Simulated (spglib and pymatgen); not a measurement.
```cif
data_Cl24K8Li4Y4
_chemical_formula_sum 'K8 Li4 Y4 Cl24'
_space_group_name_H-M_alt 'Fm-3m'
_space_group_IT_number 225
_space_group_name_Hall '-F 4 2 3'
_cell_length_a 10.40247
_cell_length_b 10.40247
_cell_length_c 10.40247
_cell_angle_alpha 90.000
_cell_angle_beta 90.000
_cell_angle_gamma 90.000
loop_
_atom_site_label
_atom_site_type_symbol
_atom_site_symmetry_multiplicity
_atom_site_Wyckoff_symbol
_atom_site_fract_x
_atom_site_fract_y
_atom_site_fract_z
_atom_site_occupancy
K1 K 8 c 0.25000 0.25000 0.25000 1
Li1 Li 4 b 0.50000 0.50000 0.50000 1
Y1 Y 4 a 0.00000 0.00000 0.00000 1
Cl1 Cl 24 e 0.00000 0.00000 0.25299 1
```

Task: Treat the ions as point charges K +1, Li +1, Y +3, Cl -1: what are the Madelung potentials and the lattice sum per formula unit?

Result: Ewald energy -72.76 eV per K2LiYCl6 (-7020 kJ/mol). Potentials: K (8c) -7.46 V, Li (4b) -12.61 V, Y (4a) -21.67 V, Cl (24e) 8.83 V (zero of potential: the cell average). This is the point-charge term alone, without repulsion, polarisation or covalency.

Coordinates from mp-1110863 of the Materials Project (computed, not measured). Analysis: spglib and pymatgen, 0.01 Å.
